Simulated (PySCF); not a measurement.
BH3Na, SMILES [BH3-][Na], charge -1.

Geometry optimised at B3LYP-D3(BJ)/def2-TZVPD.

Two levels are set side by side: PBE/def2-TZVPD (PySCF) and r2SCAN/def2-TZVPD (PySCF). Same geometry, gas phase. Differences are taken from unrounded values.

```json
[
 {"quantity": "orbital gap (eV)", "r2SCAN": "0.93"},
 {"quantity": "highest occupied level (eV)", "r2SCAN": "0.84"},
 {"quantity": "lowest empty level (eV)", "r2SCAN": "1.77"},
 {"quantity": "mean polarisability (bohr³)", "r2SCAN": "433.8"}
]
```

Question: What does PBE give, and how far is it from r2SCAN? (An estimate is asked for; the answer gives what the named calculation found.)

Answer: 
```json
[
 {"quantity": "orbital gap (eV)", "PBE": "0.86", "PBE minus r2SCAN": "-0.07"},
 {"quantity": "highest occupied level (eV)", "PBE": "0.87", "PBE minus r2SCAN": "0.03"},
 {"quantity": "lowest empty level (eV)", "PBE": "1.73", "PBE minus r2SCAN": "-0.04"},
 {"quantity": "mean polarisability (bohr³)", "PBE": "405.6", "PBE minus r2SCAN": "-28.2"}
]
```

Rough cost on one machine, each run with all the roots and properties that it gave: r2SCAN against PBE about 4 times.
